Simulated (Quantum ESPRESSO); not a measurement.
Field gradients of K$_{2}$ScTlBr$_{6}$ from PBE PAW (JTH datasets; density from pw.x of a modified build of Quantum ESPRESSO, gradients reconstructed from it by a script). The input of pw.x:

```
&CONTROL
  calculation = 'scf'
  prefix = 'x'
  pseudo_dir = './pseudo'
  outdir = './out'
  tprnfor = .true.
/
&SYSTEM
  ibrav = 0
  nat = 10
  ntyp = 4
  ecutwfc = 40
  ecutrho = 160
  occupations = 'fixed'
  nbnd = 46
/
&ELECTRONS
  conv_thr = 1e-11
/
ATOMIC_SPECIES
K 39.098 K.GGA_PBE-JTH.UPF
Sc 44.956 Sc.GGA_PBE-JTH.UPF
Tl 204.380 Tl.GGA_PBE-JTH.UPF
Br 79.904 Br.GGA_PBE-JTH.UPF
CELL_PARAMETERS angstrom
    0.000000000000     5.821030000000     5.821030000000
    5.821030000000     0.000000000000     5.821030000000
    5.821030000000     5.821030000000     0.000000000000
ATOMIC_POSITIONS crystal
K      0.750000000000     0.750000000000     0.750000000000
K      0.250000000000     0.250000000000     0.250000000000
Sc     0.000000000000     0.000000000000     0.000000000000
Tl     0.500000000000     0.500000000000     0.500000000000
Br     0.771620000000     0.228380000000     0.228380000000
Br     0.228380000000     0.771620000000     0.771620000000
Br     0.228380000000     0.771620000000     0.228380000000
Br     0.771620000000     0.228380000000     0.771620000000
Br     0.228380000000     0.228380000000     0.771620000000
Br     0.771620000000     0.771620000000     0.228380000000
K_POINTS automatic
4 4 4 0 0 0
```
The cell comes from the Materials Project (a computed structure). It is K2ScTlBr6 in Fm-3m; whether this form has been observed was not checked. Stability against distortions was not tested. The run has no spin polarisation.

Vzz is the sum of three terms, each taken along its main axis: the smooth valence density, the ions (nucleus and frozen core) with the augmentation charges of all other spheres, and the all-electron minus smooth density in the atom's own sphere. The split hangs on the datasets.  Cores are frozen. Against all-electron runs on small test molecules, this scheme's |Vzz| missed by −5 % on Br.

```csv
site,smooth valence density,ions and other spheres,own sphere,Vzz (a.u.)
"Br (atoms 5, 6, 7, 8, 9, 10)",-0.125,0.162,?,?
```

**Question.** What belongs in the gaps?

**Answer.** 
- Br (atoms 5, 6, 7, 8, 9, 10), own sphere: 1.384
- Br (atoms 5, 6, 7, 8, 9, 10), Vzz (a.u.): 1.420
